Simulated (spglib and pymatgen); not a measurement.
Input:

```cif
data_Pr2S12Yb6
_chemical_formula_sum 'Yb6 Pr2 S12'
_space_group_name_H-M_alt 'P 1'
_space_group_IT_number 1
_cell_length_a 11.21218
_cell_length_b 4.16333
_cell_length_c 11.30189
_cell_angle_alpha 90.000
_cell_angle_beta 103.846
_cell_angle_gamma 90.000
loop_
_space_group_symop_operation_xyz
  'x, y, z'
loop_
_atom_site_label
_atom_site_type_symbol
_atom_site_fract_x
_atom_site_fract_y
_atom_site_fract_z
_atom_site_occupancy
Yb1 Yb 0.96250 0.25000 0.79960 1
Yb2 Yb 0.03750 0.75000 0.20040 1
Yb3 Yb 0.65770 0.25000 0.05270 1
Yb4 Yb 0.34230 0.75000 0.94730 1
Yb5 Yb 0.42310 0.25000 0.32070 1
Yb6 Yb 0.57690 0.75000 0.67930 1
Pr1 Pr 0.81920 0.25000 0.46390 1
Pr2 Pr 0.18080 0.75000 0.53610 1
S1 S 0.91680 0.25000 0.03680 1
S2 S 0.08320 0.75000 0.96320 1
S3 S 0.72430 0.25000 0.67590 1
S4 S 0.27570 0.75000 0.32410 1
S5 S 0.42600 0.25000 0.09140 1
S6 S 0.57400 0.75000 0.90860 1
S7 S 0.37650 0.25000 0.61430 1
S8 S 0.62350 0.75000 0.38570 1
S9 S 0.25960 0.25000 0.73730 1
S10 S 0.74040 0.75000 0.26270 1
S11 S 0.04200 0.25000 0.38300 1
S12 S 0.95800 0.75000 0.61700 1
```

**Question.** Find the space group, the conventional cell and the occupied Wyckoff positions.

**Answer.** Monoclinic, point group 2/m, Pearson symbol mP20; the primitive cell holds 20 atoms. Sites, in one of the equivalent choices of origin:

Space group P2₁/m (No. 11); a = 11.212 Å, b = 4.163 Å, c = 11.302 Å, α = 90.00°, β = 103.85°, γ = 90.00°

| atom | site | symmetry | x | y | z |
|---|---|---|---|---|---|
| Yb | 2e | m | 0.0375 | 0.7500 | 0.2004 |
| Yb | 2e | m | 0.6577 | 0.2500 | 0.0527 |
| Yb | 2e | m | 0.4231 | 0.2500 | 0.3207 |
| Pr | 2e | m | 0.1808 | 0.7500 | 0.5361 |
| S | 2e | m | 0.9168 | 0.2500 | 0.0368 |
| S | 2e | m | 0.2757 | 0.7500 | 0.3241 |
| S | 2e | m | 0.4260 | 0.2500 | 0.0914 |
| S | 2e | m | 0.3765 | 0.2500 | 0.6143 |
| S | 2e | m | 0.2596 | 0.2500 | 0.7373 |
| S | 2e | m | 0.0420 | 0.2500 | 0.3830 |

The structure is the DFT-relaxed one (GGA, GGA+U or r2SCAN) of Materials Project entry mp-1188950. By spglib and pymatgen, symprec 0.01 Å.
